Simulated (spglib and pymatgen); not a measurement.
**Ta2Be: a form to analyse**

Space group I4/mcm (No. 140); a = b = 6.0189 Å, c = 4.9023 Å, α = β = γ = 90.00°

```tsv
atom	site	symmetry	x	y	z
Ta	8h	m.2m	0.1602	0.3398	0.0000
Be	4a	422	0.0000	0.0000	0.2500
```

### Question
List the spots of the zero-order Laue zone for the beam along [112].

### Answer
one of each Friedel pair, out to 0.94 1/Å (kinematic intensities, thin crystal, no double diffraction; above 0.5 % of the strongest):

| hkl | g (1/Å) | d (Å) | I (%) |
|---|---|---|---|
| 1 -1 0 | 0.235 | 4.256 | 19 |
| 2 -2 0 | 0.470 | 2.128 | 16 |
| 2 2 -2 | 0.622 | 1.607 | 2.2 |
| 3 1 -2 | 0.665 | 1.503 | 29 |
| 1 3 -2 | 0.665 | 1.503 | 29 |
| 3 -3 0 | 0.705 | 1.419 | 100 |
| 4 0 -2 | 0.780 | 1.282 | 45 |
| 0 4 -2 | 0.780 | 1.282 | 45 |
| 4 -4 0 | 0.940 | 1.064 | 13 |
| 5 -1 -2 | 0.940 | 1.064 | 2.9 |
| 1 -5 2 | 0.940 | 1.064 | 2.9 |

Coordinates from mp-11278 of the Materials Project (computed, not measured). Analysis: spglib and pymatgen, 0.01 Å.
